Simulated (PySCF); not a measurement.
Gas-phase reaction: SnH4 + Cl2 ⇌ SnH2Cl2 + H2

Energies from PySCF, thermal terms from the rigid-rotor harmonic-oscillator model, ideal gas at 1 bar. † marks an energy on the PBE0/def2-TZVP geometry and frequencies; other levels use their own. MP2 freezes the core. All species are closed-shell singlets. Sn: scalar-relativistic def2 core potential, no spin-orbit coupling. SnH2Cl2: computed as isolated molecules; such fragments, hydroxides, amides, oligomers or adducts are transient or little studied in the gas. MP2 isn't extrapolated to the basis-set limit.

```
level               ΔH°(298 K), kJ
------------------  --------------
HF/def2-TZVP†                 -345
MP2/def2-TZVPP†               -349
PBE0/def2-SVP†                 ___
PBE0/def2-TZVP                 ___
ωB97M-V/def2-TZVP†            -327
```

**Question.** Some entries are withheld; supply them.

**Answer.** 
- PBE0/def2-SVP†, ΔH°(298 K), kJ: -331
- PBE0/def2-TZVP, ΔH°(298 K), kJ: -322
